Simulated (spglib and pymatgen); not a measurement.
Mn(VSi₃)₂: one structure

Mn(VSi$_{3}$)$_{2}$: orthorhombic, a = 4.4599 Å, b = 7.8119 Å, c = 6.3555 Å, α = 90.00°, β = 90.00°, γ = 90.00°.

Problem. Give the spacings of the planes (323) and (1 -1 3) and the angle between them.

Solution. d(323) = 1.162 Å, d(1 -1 3) = 1.859 Å, angle between normals 42.6°; both lie in the zone [9 -6 -5].

Problem. Compute d for (-2 2 1) and (230) and their interplanar angle.

Solution. d(-2 2 1) = 1.852 Å, d(230) = 1.694 Å, angle between normals 108.8°; both lie in the zone [-3 2 -10].

Problem. Give the spacings of the planes (211) and (1 0 -1) and the angle between them.

Solution. d(211) = 2.032 Å, d(1 0 -1) = 3.651 Å, angle between normals 55.8°; both lie in the zone [-1 3 -1].

The structure is the DFT-relaxed one (GGA, GGA+U or r2SCAN) of Materials Project entry mp-1221935. (spglib and pymatgen; tolerance 0.01 Å.)
